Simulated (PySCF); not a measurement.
Gas-phase reaction: HBNH + 2 NH = H2BNH2 + N2

Computed with PySCF (xtb for GFN2) and rigid-rotor harmonic-oscillator thermochemistry at 1 bar. † marks an energy on the PBE0/def2-TZVP geometry and frequencies; other levels use their own. MP2 and CCSD(T) freeze the core. Open shells (unrestricted): NH (multiplicity 3); the rest are closed-shell singlets. GFN2 has no spin-polarisation term. B3LYP is the form with VWN-RPA correlation. HBNH, H2BNH2: computed as isolated molecules; such fragments, hydroxides, amides, oligomers or adducts are transient or little studied in the gas. MP2 isn't extrapolated to the basis-set limit; its ΔH°(298 K) is -860.5 kJ in def2-SVP and -876.4 kJ in def2-TZVPP. CCSD(T) isn't extrapolated to the basis-set limit; its ΔH°(298 K) is -817.2 kJ in def2-SVP and -826.6 kJ in def2-TZVPP. The harmonic model lacks anharmonicity and excited electronic states, which grow with temperature; levels with a mode under 35 cm⁻¹ are left out.

ΔH° and ΔS° at 298 K: B3LYP/def2-TZVP† -819 kJ, -152 J/K; CCSD(T)/def2-TZVPP† -827 kJ, -152 J/K; GFN2-xTB -1033 kJ, -153 J/K; MP2/def2-SVP† -861 kJ, -152 J/K; MP2/def2-TZVPP† -876 kJ, -152 J/K; PBE/def2-TZVP† -855 kJ, -152 J/K.

**Question.** With the heat capacities included, give log10 K (1 bar) at 500, 600, 800, 1400, 1600 K from B3LYP/def2-TZVP†, CCSD(T)/def2-TZVPP†, GFN2-xTB, MP2/def2-SVP†, MP2/def2-TZVPP†, PBE/def2-TZVP†.

**Answer.** 
```
T (K)  B3LYP/def2-TZVP†  CCSD(T)/def2-TZVPP†  GFN2-xTB  MP2/def2-SVP†  MP2/def2-TZVPP†  PBE/def2-TZVP†
-----  ----------------  -------------------  --------  -------------  ---------------  --------------
500                77.5                 78.2      99.7           81.8             83.4            81.2
600                63.1                 63.7      81.7           66.7             68.1            66.3
800                45.1                 45.6      59.0           47.8             48.9            47.5
1400               22.0                 22.2      29.9           23.5             24.1            23.3
1600               18.1                 18.3      25.1           19.4             20.0            19.3
```
